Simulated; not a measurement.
# Gaps and decay in MgO/LiF stacks

Wanted: band edges and complex bands along the stacking of MgO/LiF. The crystals are MgO rock salt(001) and LiF rock salt(001), on a common net of side 3.005 Å (+0.0 % and +4.4 % against typed lattice constants near PBE's). Layer spacings come from each crystal relaxed along the normal on that net, and the joins take the mean spacing. The stacks are then relaxed. The first steps treat the bulk crystals alone. r2SCAN has lattice constants of its own, so the true strain differs.

Main program and level: unnamed code; r2SCAN DFT, plane waves, PAW files, in the first sound run; inputs show where later runs differ.

This is a report of a sequence of runs, with most program output left out.

## Step 1: The starting structure

It takes space group Fm-3m (No. 225, cubic). Conventional cell: a = 4.250 Å, b = 4.250 Å, c = 4.250 Å, α = 90.00°, β = 90.00°, γ = 90.00°. Nearest to O lie 6 Mg at 2.12 to 2.13 Å. Nearest to Mg lie 6 O at 2.12 to 2.13 Å. Farther neighbours and most contacts between anions are not listed.

Coordinates:

```cif
data_structure
_symmetry_space_group_name_H-M 'Fm-3m'
_symmetry_Int_Tables_number 225
_cell_length_a 4.2499
_cell_length_b 4.2499
_cell_length_c 4.2499
_cell_angle_alpha 90.000
_cell_angle_beta 90.000
_cell_angle_gamma 90.000
_cell_volume 76.76
loop_
_atom_site_label
_atom_site_type_symbol
_atom_site_symmetry_multiplicity
_atom_site_Wyckoff_symbol
_atom_site_fract_x
_atom_site_fract_y
_atom_site_fract_z
_atom_site_occupancy
O1 O 4 a 0.00000 0.00000 0.00000 1
Mg1 Mg 4 b 0.00000 0.50000 0.00000 1
```

## Step 2: Relaxing along the normal, strain -0.0001, crystal MgO rock salt(001)

The crystal is held to the common net and relaxed along the normal.

Contents of input.yaml:

```yaml
crystal:
  lattice:
    - [3.005, 0.0, 0.0]
    - [0.0, 3.005, 0.0]
    - [0.0, 0.0, 4.2502017715]
  atoms:
    - { symbol: O, position: [0.0, 0.0, 0.0] }
    - { symbol: Mg, position: [0.5, 0.5, 0.0] }
    - { symbol: O, position: [0.5, 0.5, 0.5] }
    - { symbol: Mg, position: [0.0, 0.0, 0.5] }
kpoints:
  mp_grid: { grid: [8, 8, 6] }
scf:
  occupations: { method: fixed }
  max_iter: 120
hamiltonian:
  xc: r2scan
output: {}
relax:
  f_tol: 0.01
  max_steps: 40
  cell: { fix: [a, b, angles] }
```

Command:

```console
$ dft run input.yaml --threads 4 --pin off --max-ram 10240MiB --backend cpu --events-out ev --progress --plain --runs-dir out
```

Wall time 3.6 s (4 threads of Intel Xeon Platinum 8488C (Sapphire Rapids), shared host); peak memory 0.5 GiB.

Relaxation path:

```
step  energy less that of the first step (eV)  largest force component (eV/Å)  pressure (GPa)  volume (Å³)
   1                                   0.0000                          0.0000           -5.03        38.38
   2                                  -0.0054                          0.0000           -4.28        38.19
   3                                  -0.0110                          0.0000           -2.10        37.67
   4                                  -0.0110                          0.0000           -2.33        37.72
  5*                                  -0.0107                          0.0000           -2.32        37.72
```

Relaxation steps marked * repeat the geometry before them on a plane-wave basis chosen anew for their cell, so energy and pressure can jump there.

The run keeps the 32 symmetry operations that it works with, so distortions that break them were not tested.

```
     cell as run  before  after  change
           a (Å)   3.005  3.005  +0.0 %
           b (Å)   3.005  3.005  +0.0 %
           c (Å)   4.250  4.177  -1.7 %
volume (Å³/atom)    9.59   9.43  -1.7 %
```

Final coordinates:

```xyz
4
Lattice="3.0050 0.0000 0.0000 0.0000 3.0050 0.0000 0.0000 0.0000 4.1774" Properties=species:S:1:pos:R:3 pbc="T T T"
O     0.0000    0.0000    0.0000
Mg    1.5025    1.5025    0.0000
O     1.5025    1.5025    2.0887
Mg    0.0000    0.0000    2.0887
```

Numbers from this step:

```yaml
free_energy: -4996.6610 eV
fermi_energy: 7.614 eV
pressure: -2.322 GPa
```

The cell shrank by 1.7 % in volume.

## Step 3: Band edges, strain -0.0001, crystal MgO rock salt(001)

The band edges of this cell are searched, off the mesh as well.

input.yaml, as its differences from that of step 2:

```diff
@@ -4,3 +4,3 @@
     - [0.0, 3.005, 0.0]
-    - [0.0, 0.0, 4.2502017715]
+    - [0.0, 0.0, 4.1773904899]
   atoms:
@@ -12,2 +12,3 @@
   mp_grid: { grid: [8, 8, 6] }
+  band_path: { path: [VBM, CBM], npoints: 24 }
 scf:
@@ -17,6 +18,7 @@
   xc: r2scan
-output: {}
-relax:
-  f_tol: 0.01
-  max_steps: 40
-  cell: { fix: [a, b, angles] }
+output:
+  eigenvalues: true
+checkpoint:
+  write: MgO.run
+  compress: false
+  write_wavefunctions: false
```

Run time: 1.8 s. Hardware: 4 threads; peak memory 0.45 GiB.

Numbers from this step:

```yaml
gap_on_the_k_mesh: 5.518 eV
gap_on_path: 5.518 eV, by band count; negative where bands overlap
edge_places_on_path: 0, 0 1/A along the path
```

Levels at VBM (eV): -4.00, -1.41, -1.41, -0.04, 0.00, 0.00, 5.52.

The searched edges give 5.52 eV, as on the mesh.

## Step 4: Relaxing along the normal, strain 0.0442, crystal LiF rock salt(001)

System of this step: LiF. Symmetry: I4/mmm, No. 139, tetragonal system. The conventional cell has a = 3.005 Å, b = 3.005 Å, c = 3.944 Å, α = 90.00°, β = 90.00°, γ = 90.00°. F has 6 Li at 1.97 to 2.12 Å nearest. Nearest to Li lie 6 F at 1.97 to 2.12 Å. Farther neighbours and most contacts between anions are not listed.

Contents of input.yaml:

```yaml
crystal:
  lattice:
    - [3.005, 0.0, 0.0]
    - [0.0, 3.005, 0.0]
    - [0.0, 0.0, 3.9442017715]
  atoms:
    - { symbol: F, position: [0.0, 0.0, 0.0] }
    - { symbol: Li, position: [0.5, 0.5, 0.0] }
    - { symbol: F, position: [0.5, 0.5, 0.5] }
    - { symbol: Li, position: [0.0, 0.0, 0.5] }
kpoints:
  mp_grid: { grid: [8, 8, 6] }
scf:
  occupations: { method: fixed }
  max_iter: 120
hamiltonian:
  xc: r2scan
output: {}
relax:
  f_tol: 0.01
  max_steps: 40
  cell: { fix: [a, b, angles] }
```

The job ended after 3 s (4 threads; peak memory 0.48 GiB; 10 s of CPU time).

The steps of the relaxation:

```
step  energy less that of the first step (eV)  largest force component (eV/Å)  pressure (GPa)  volume (Å³)
   1                                   0.0000                          0.0000           -6.32        35.62
   2                                  -0.0045                          0.0000           -5.95        35.42
   3                                  -0.0122                          0.0000           -4.08        34.56
   4                                  -0.0124                          0.0000           -4.40        34.69
  5*                                  -0.0116                          0.0000           -4.37        34.69
```

Relaxation steps marked * repeat the geometry before them on a plane-wave basis chosen anew for their cell, so energy and pressure can jump there.

The run keeps the 32 symmetry operations that it works with, so distortions that break them were not tested.

```
conventional cell, symmetrised  before  after  change
                         a (Å)   3.005  3.005  +0.0 %
                         b (Å)   3.005  3.005  +0.0 %
                         c (Å)   3.944  3.841  -2.6 %
              volume (Å³/atom)    8.90   8.67  -2.6 %
```

Final coordinates:

```xyz
4
Lattice="3.0050 0.0000 0.0000 0.0000 3.0050 0.0000 0.0000 0.0000 3.8414" Properties=species:S:1:pos:R:3 pbc="T T T"
F     0.0000    0.0000    0.0000
Li    1.5025    1.5025    0.0000
F     1.5025    1.5025    1.9207
Li    0.0000    0.0000    1.9207
```

This step gave:

```yaml
free_energy: -2036.5640 eV
fermi_energy: -0.03055 eV
pressure: -4.373 GPa
```

The cell shrank by 2.6 % in volume.

## Step 5: Band edges, strain 0.0442, crystal LiF rock salt(001)

The band edges of the next crystal.

input.yaml, as its differences from that of step 4:

```diff
@@ -4,3 +4,3 @@
     - [0.0, 3.005, 0.0]
-    - [0.0, 0.0, 3.9442017715]
+    - [0.0, 0.0, 3.8414201078]
   atoms:
@@ -12,2 +12,3 @@
   mp_grid: { grid: [8, 8, 6] }
+  band_path: { path: [VBM, CBM], npoints: 24 }
 scf:
@@ -17,6 +18,7 @@
   xc: r2scan
-output: {}
-relax:
-  f_tol: 0.01
-  max_steps: 40
-  cell: { fix: [a, b, angles] }
+output:
+  eigenvalues: true
+checkpoint:
+  write: LiF.run
+  compress: false
+  write_wavefunctions: false
```

Run time: 1.5 s. Hardware: 4 threads; peak memory 0.44 GiB; 4.9 s of CPU time.

This step gave:

```yaml
fermi_energy: -0.03053 eV
gap_on_the_k_mesh: 9.412 eV
gap_on_path: 9.412 eV, by band count; negative where bands overlap
```

Levels at VBM (eV): -2.76, -1.17, -1.17, -0.28, 0.00, 0.00.

The searched edges give 9.41 eV, as on the mesh.

## Step 6: Relaxation, stack MgO 1 / LiF 2, atomic layers of each crystal 1×2

System of this step: MgO (1) / LiF (2). The cell holds 6 atoms: 1 O, 1 Mg, 2 F and 2 Li. Its edges and angles: a = 3.005 Å, b = 3.005 Å, c = 6.299 Å, α = 76.2°, β = 76.2°, γ = 90.0°. Regions: 0: MgO, 2 atoms (1 O and 1 Mg); 1: LiF, 4 atoms (2 F and 2 Li). The structure's axis is c.

The stack is relaxed at a fixed cell, since the spacings at the joins were only estimated. The total length stays as laid.

Contents of input.yaml:

```yaml
crystal:
  lattice:
    - [3.005, 0.0, 0.0]
    - [0.0, 3.005, 0.0]
    - [1.5025, 1.5025, 5.9301153528]
  atoms:
    - { symbol: O, position: [0.0, 0.0, 0.0] }
    - { symbol: Mg, position: [0.5, 0.5, 0.0] }
    - { symbol: F, position: [0.3309727105, 0.3309727105, 0.3380545791] }
    - { symbol: Li, position: [-0.1690272895, -0.1690272895, 0.3380545791] }
    - { symbol: F, position: [-0.3309727105, -0.3309727105, 0.6619454209] }
    - { symbol: Li, position: [0.1690272895, 0.1690272895, 0.6619454209] }
kpoints:
  mp_grid: { grid: [8, 8, 4] }
scf:
  occupations: { method: fixed }
  max_iter: 120
hamiltonian:
  xc: r2scan
output:
  eigenvalues: false
  forces: true
relax:
  f_tol: 0.02
  max_steps: 40
```

It took 6 s on 4 threads; peak memory 0.61 GiB.

Relaxation path:

```
step  energy less that of the first step (eV)  largest force component (eV/Å)
   1                                   0.0000                          0.4424
   2                                  -0.0210                          0.1635
   3                                  -0.0246                          0.0062
   4                                  -0.0246                          0.0063
```

The atoms that moved most (Å):

```
atom     dx     dy      dz  length
 Li6  0.000  0.000   0.035   0.035
 Li4  0.000  0.000  -0.035   0.035
  F3  0.000  0.000   0.030   0.030
  F5  0.000  0.000  -0.030   0.030
```

The relaxed structure:

```xyz
6
Lattice="3.0050 0.0000 0.0000 0.0000 3.0050 0.0000 1.5025 1.5025 5.9301" Properties=species:S:1:pos:R:3 pbc="T T T"
O     0.0000    0.0000    0.0000
Mg    1.5025    1.5025    0.0000
F     1.5025    1.5025    2.0346
Li    0.0000    0.0000    1.9692
F     0.0000    0.0000    3.8955
Li    1.5025    1.5025    3.9609
```

Numbers from this step:

| Quantity | Value |
| --- | --- |
| free energy | -4534.6764 eV |
| Fermi energy | 4.291 eV |

The largest force component on a free atom ends at 0.0063 eV/Å.

## Step 7: Band edges of the superlattice, atomic layers of each crystal 1×2, k-mesh 8×8×4

The band edges of this cell are searched, off the mesh as well. The next step's energy window follows from its gap.

Contents of input.yaml:

```yaml
crystal:
  lattice:
    - [3.005, 0.0, 0.0]
    - [0.0, 3.005, 0.0]
    - [1.5025, 1.5025, 5.9301153528]
  atoms:
    - { symbol: O, position: [0.0, 0.0, 0.0] }
    - { symbol: Mg, position: [0.5, 0.5, 0.0] }
    - { symbol: F, position: [0.3284499577, 0.3284499577, 0.3431001814] }
    - { symbol: Li, position: [-0.1660359939, -0.1660359939, 0.3320717968] }
    - { symbol: F, position: [-0.3284499577, -0.3284499577, 0.6568998186] }
    - { symbol: Li, position: [0.1660359939, 0.1660359939, 0.6679282032] }
kpoints:
  mp_grid: { grid: [8, 8, 4] }
  band_path: { path: [VBM, CBM], npoints: 24 }
scf:
  occupations: { method: fixed }
  max_iter: 120
hamiltonian:
  xc: r2scan
output:
  eigenvalues: true
  write_potential: true
  write_density: true
  volumetric_format: npy
  elf: true
```

Elapsed: 5.5 s, on 4 threads; peak memory 0.57 GiB.

This step gave:

```yaml
gap_on_the_k_mesh: 6.239 eV
gap_on_path: 6.239 eV, by band count; negative where bands overlap
```

Levels at VBM (eV): -5.21, -4.20, -3.85, -3.85, -3.26, -3.26, -0.97, 0.00, 0.00, 6.24.

Valence density in the ca plane at fractional y = 0.000, with atoms of O within 0.2 Å of it. It is the smooth field of the valence electrons, not physical close to the nuclei.

Ten steps, logarithmic in the rise over the least value, from '0' (0.1 e/Å³) to '9' (6.8 e/Å³), each cell a mean:
```
98523520011100258
76422530022210135
33210110023210012
11000111012210001
21000222100100112
43100232100321245
86310122101552368
98521110000231379
```
Columns run along c (6.3 Å), rows up along a (3.0 Å). Atoms in or near the plane, at fractional coordinates: O at (0.00, 0.00).

Electrostatic potential energy in the ca plane at fractional y = 0.000, with atoms of O within 0.2 Å of it. With pseudopotentials it is smooth inside the atoms' cores, unlike the true potential.

Ten even steps from '0' (-32 eV) to '9' (9 eV), each cell a mean:
```
01896469999989981
57997458999999998
99999889999999999
99999999999999999
99999999999899999
99999999998679999
27999999997458971
02998789998668950
```
Columns run along c (6.3 Å; values clipped at the 3rd and 97th percentile), rows up along a (3.0 Å). Atoms in or near the plane, at fractional coordinates: O at (0.00, 0.00).

ELF in the ca plane at fractional y = 0.000, with atoms of O within 0.2 Å of it. It is the smooth field of the valence electrons, not physical close to the nuclei.

Values, 5 rows by 16 columns, each cell a mean:
```
0.66 0.80 0.74 0.14 0.18 0.43 0.05 0.02 0.14 0.32 0.27 0.09 0.03 0.33 0.73 0.77
0.60 0.61 0.45 0.10 0.03 0.09 0.03 0.03 0.20 0.50 0.55 0.33 0.07 0.06 0.25 0.47
0.17 0.13 0.07 0.04 0.13 0.33 0.36 0.16 0.04 0.15 0.22 0.14 0.04 0.08 0.19 0.21
0.71 0.57 0.26 0.05 0.14 0.44 0.56 0.40 0.09 0.01 0.15 0.19 0.03 0.37 0.69 0.75
0.53 0.80 0.68 0.13 0.02 0.07 0.18 0.14 0.04 0.02 0.12 0.28 0.04 0.48 0.82 0.65
```
Columns run along c (6.3 Å), rows up along a (3.0 Å). Atoms in or near the plane, at fractional coordinates: O at (0.00, 0.00).

The searched edges give 6.24 eV, as on the mesh.

## Step 8: Minibands and complex bands along the stacking, atomic layers of each crystal 1×2, k-mesh 8×8×4

This step: r2SCAN DFT, plane waves, PAW files; complex bands by layer matching along the plane's normal.

The whole cell is now the period, so open channels are minibands and Im kz is the decay through the stack.

input.yaml, as its differences from that of step 7:

```diff
@@ -14,3 +14,2 @@
   mp_grid: { grid: [8, 8, 4] }
-  band_path: { path: [VBM, CBM], npoints: 24 }
 scf:
@@ -22,5 +21,6 @@
   eigenvalues: true
-  write_potential: true
-  write_density: true
-  volumetric_format: npy
-  elf: true
+  transmission:
+    leads: [[0, 0]]
+    kpoints: [[0.0, 0.0], [0.5, 0.0]]
+    e_range: [-1.5, 7.74]
+    de: 0.13
```

The job ended after 4.8 s (4 threads; peak memory 0.57 GiB; 16 s of CPU time).

This step gave:

| Property | Result |
| --- | --- |
| decay constant at the filling level, zone centre | 0.6493 Å⁻¹ |
| decay constant at the filling level, slowest listed point | 0.6493 Å⁻¹ |

Lower lead, k parallel (0, 0); values up to 1.5 1/Å, a degenerate pair printed once or twice; energies at which all values exceed this have no row. The Im kz of the slowest decaying states by energy, zero at the highest filled level on the SCF mesh:

```
energy (eV)  decay 1 (Å⁻¹)  decay 2 (Å⁻¹)  decay 3 (Å⁻¹)  decay 4 (Å⁻¹)
     -1.500          0.563          0.929          0.996              -
     -0.980          0.924           1.03              -              -
     -0.460          0.569          0.850           1.06              -
      0.060          0.568          0.568          0.662           1.10
      0.450          0.694          0.929           1.14              -
      0.970          0.715           1.10           1.18              -
      1.490          0.717           1.21           1.22              -
      2.010          0.708           1.27           1.30           1.45
      2.530          0.688           1.30           1.39           1.39
      3.050          0.658           1.33           1.34           1.48
      3.440          0.630           1.31           1.35              -
      3.960          0.583           1.27           1.37           1.47
      4.480          0.525           1.24           1.37           1.42
      5.000          0.451           1.21           1.38           1.38
      5.520          0.352           1.18           1.33           1.37
      6.040          0.189           1.16           1.27           1.37
      6.560           1.14           1.22           1.34           1.34
      6.950           1.12           1.18           1.32           1.35
      7.470         0.0835           1.10           1.12           1.29
```

Lower lead, k parallel (0.5, 0); values up to 1.5 1/Å, a degenerate pair printed once or twice; energies at which all values exceed this have no row. Im kz of the slowest decaying states against energy, zero at the highest filled level on the SCF mesh:

```
energy (eV)  decay 1 (Å⁻¹)  decay 2 (Å⁻¹)  decay 3 (Å⁻¹)  decay 4 (Å⁻¹)
     -1.500          0.407           1.50              -              -
     -0.980          0.391           1.49              -              -
     -0.460          0.405           1.45              -              -
      0.060          0.540           1.32           1.49              -
      0.450          0.593           1.48              -              -
      0.970          0.641           1.46              -              -
      1.490          0.673           1.43              -              -
      2.010          0.695           1.41              -              -
      2.530          0.708           1.39              -              -
      3.050          0.715           1.37              -              -
      3.440          0.715           1.35              -              -
      3.960          0.711           1.33              -              -
      4.480          0.700           1.31              -              -
      5.000          0.684           1.28           1.50              -
      5.520          0.661           1.26           1.47              -
      6.040          0.630           1.24           1.44              -
      6.560          0.591           1.21           1.42              -
      6.950          0.554           1.19           1.39           1.39
      7.470          0.488           1.17           1.36              -
```

At the listed wavevectors the last open channel is at -0.98 eV and the next at +6.30 eV on the grid, wider than the gap, since narrow bands can fall between grid energies. At +3.18 eV, the grid energy nearest the filling level (the middle of the gap on the SCF mesh), the slowest state at the listed wavevectors decays with κ = 0.649 Å⁻¹, its amplitude falling by e over 1.5 Å.

## Step 9: Relaxation, stack MgO 1 / LiF 1, atomic layers of each crystal 1×1

This step: r2SCAN DFT, plane waves, PAW files.

System of this step: MgO (1) / LiF (1). The cell holds 4 atoms: 1 O, 1 Mg, 1 F and 1 Li. Its edges and angles: a = 3.005 Å, b = 3.005 Å, c = 4.009 Å, α = 90.0°, β = 90.0°, γ = 90.0°. Regions: 0: MgO, 2 atoms (1 O and 1 Mg); 1: LiF, 2 atoms (1 F and 1 Li). The structure's axis is c.

Contents of input.yaml:

```yaml
crystal:
  lattice:
    - [3.005, 0.0, 0.0]
    - [0.0, 3.005, 0.0]
    - [0.0, 0.0, 4.0094052988]
  atoms:
    - { symbol: O, position: [0.0, 0.0, 0.0] }
    - { symbol: Mg, position: [0.5, 0.5, 0.0] }
    - { symbol: F, position: [0.5, 0.5, 0.5] }
    - { symbol: Li, position: [0.0, 0.0, 0.5] }
kpoints:
  mp_grid: { grid: [8, 8, 6] }
scf:
  occupations: { method: fixed }
  max_iter: 120
hamiltonian:
  xc: r2scan
output:
  eigenvalues: false
  forces: true
relax:
  f_tol: 0.02
  max_steps: 40
```

It took 1.3 s on 4 threads; peak memory 0.5 GiB.

The forces vanish from the start, and no atom moves.

Numbers from this step:

```yaml
free_energy: -3516.3549 eV
fermi_energy: 5.221 eV
```

The largest force component on a free atom ends at 2.4e-28 eV/Å.

(Part 1 of 2 ends here.)

[Logs are printed without paths, hosts, clocks, repeated set-up lines and the standing remarks that a program may print on its own settings, such as how far it seeks lower states.]

[Hosts, paths, dates, database ids (printed as entryN), source tags and the programs' standing remarks are cut or masked in the printed files.]
